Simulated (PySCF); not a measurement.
Gas-phase reaction: 2 borazine + 2 O₂ ⇌ B₂H₆ + 4 BO + 3 N₂H₂

Computed with PySCF (xtb for GFN2) and rigid-rotor harmonic-oscillator thermochemistry at 1 bar. † marks an energy on the PBE0/def2-TZVP geometry and frequencies; other levels use their own. MP2 freezes the core. 6-31G* has spherical d functions here. Open shells (unrestricted): O₂ (multiplicity 3), BO (multiplicity 2); the rest are closed-shell singlets. GFN2 has no spin-polarisation term. B3LYP is the form with VWN-RPA correlation. MP2 isn't extrapolated to the basis-set limit; its ΔH°(298 K) is 1703.2 kJ in def2-SVP and 1687.8 kJ in def2-TZVPP. The harmonic model lacks anharmonicity and excited electronic states, which grow with temperature; levels with a mode under 35 cm⁻¹ are left out.

```tsv
level	ΔE electronic, kJ	ΔH°(298 K), kJ	ΔS°(298 K), J/K	ΔG°(1400 K), kJ
B3LYP/6-31G*	1803	1755	716	776
GFN2-xTB	1229	1180	710	210
HF/6-31G*	1735	1692	717	709
HF/def2-TZVP†	1728	1679	716	700
M06-2X/def2-TZVP†	1803	1754	716	775
MP2/def2-SVP†	1752	1703	716	724
PBE/def2-SVP	1849	1797	718	816
PBE0/def2-SVP†	1931	1882	716	903
PBE0/def2-TZVP	1851	1803	716	824
r2SCAN/def2-TZVP†	1814	1765	716	786
ωB97X-V/def2-TZVP†	1870	1822	716	843
```
ΔH° is lowest at GFN2-xTB and highest at PBE0/def2-SVP†. No reference value is set beside these.
